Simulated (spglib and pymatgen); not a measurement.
The cell below is in an arbitrary setting: basis, origin, orientation and order of atoms are not standard.

```
CELL_PARAMETERS angstrom
      2.41937     7.70998    -7.26587
      8.71067    -3.69199     2.96481
    -10.35352    -6.05221     1.55643
ATOMIC_POSITIONS crystal
  Cr 0.47996 0.54745 0.88288
  Cr 0.81556 0.21185 0.60728
  Cr 0.15116 0.87625 0.33168
  Cr 0.33346 0.69395 0.35198
  Cr 0.81556 0.21185 0.10728
  Cr 0.29766 0.72975 0.86258
  S  0.24106 0.78635 0.18478
  S  0.90716 0.12025 0.77898
  S  0.57156 0.45585 0.74478
  S  0.89106 0.13635 0.29038
  S  0.39006 0.63735 0.02978
  S  0.39686 0.63055 0.53648
  S  0.74006 0.28735 0.92418
  S  0.72396 0.30345 0.43558
  S  0.23426 0.79315 0.67808
  S  0.05956 0.96785 0.46978
  Tl 0.57796 0.44945 0.19148
  Tl 0.05316 0.97425 0.02308
```

### Question
What is the symmetry of this crystal? Give space group, standard cell and sites.

### Answer
Monoclinic, point group 2/m, Pearson symbol mS36; the primitive cell holds 18 atoms. Sites, in one of the equivalent choices of origin:

Space group C2/m (No. 12); a = 19.517 Å, b = 3.503 Å, c = 12.093 Å, α = 90.00°, β = 122.40°, γ = 90.00°

| atom | site | symmetry | x | y | z |
|---|---|---|---|---|---|
| Cr | 2b | 2/m | 0.0000 | 0.5000 | 0.0000 |
| Cr | 2d | 2/m | 0.0000 | 0.5000 | 0.5000 |
| Cr | 4i | m | 0.1644 | 0.0000 | 0.3888 |
| Cr | 4i | m | 0.0179 | 0.0000 | 0.7732 |
| Tl | 4i | m | 0.2624 | 0.0000 | 0.1782 |
| S | 4i | m | 0.0745 | 0.0000 | 0.1520 |
| S | 4i | m | 0.4084 | 0.0000 | 0.0801 |
| S | 4i | m | 0.0755 | 0.5000 | 0.3924 |
| S | 4i | m | 0.2560 | 0.0000 | 0.6185 |
| S | 4i | m | 0.0813 | 0.0000 | 0.6521 |

Structure: Materials Project mp-542443, relaxed with DFT. (spglib and pymatgen; tolerance 0.01 Å.)
